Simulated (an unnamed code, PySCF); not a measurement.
Breaking a bond: SeH (cation, charge +1), lowest singlet found (which spin is the ground state isn't settled by this scan).

Methods: RMP2/3-21G = restricted MP2 (frozen core)/3-21G (PySCF 2.14.0); NEVPT2 = SC NEVPT2 on CASSCF(6,5)/cc-pVTZ, cores with 3d frozen run with the unnamed code; RKS-B3LYP/6-31G* = restricted B3LYP/6-31G*, spherical d (PySCF).

Total energies in hartree (comparable only within one method and basis):

```csv
R / Å,RMP2/3-21G,NEVPT2,RKS-B3LYP/6-31G*
1.08,-2388.54921,-2400.06060,-2401.28901
1.17,-2388.61160,-2400.12578,-2401.35623
1.27,-2388.65071,-2400.16711,-2401.39949
1.32,-2388.66214,-2400.17927,-2401.41241
1.38,-2388.67078,-2400.18845,-2401.42230
1.44,-2388.67526,-2400.19308,-2401.42745
1.49,-2388.67660,-2400.19426,-2401.42895
1.53,-2388.67646,-2400.19384,-2401.42870
1.58,-2388.67512,-2400.19196,-2401.42696
1.62,-2388.67328,-2400.18959,-2401.42464
1.71,-2388.66735,-2400.18220,-2401.41726
1.81,-2388.65876,-2400.17192,-2401.40679
1.92,-2388.64791,-2400.15946,-2401.39398
2.05,-2388.63418,-2400.14454,-2401.37843
2.20,-2388.61816,-2400.12826,-2401.36118
2.44,-2388.59402,-2400.10612,-2401.33673
2.68,-2388.57319,-2400.08957,-2401.31678
2.99,-2388.55210,-2400.07584,-2401.29728
3.34,-2388.53594,-2400.06803,-2401.28228
3.79,-2388.52516,-2400.06421,-2401.27096
4.36,-2388.52261,-2400.06290,-2401.26463
```

The scan ran from 1.08 to 5.12 Å; beyond the distances shown full CI changes its symmetry label. The restricted form behind RMP2/3-21G, RKS-B3LYP/6-31G* keeps the bonding electrons paired and can't separate into open-shell fragments.
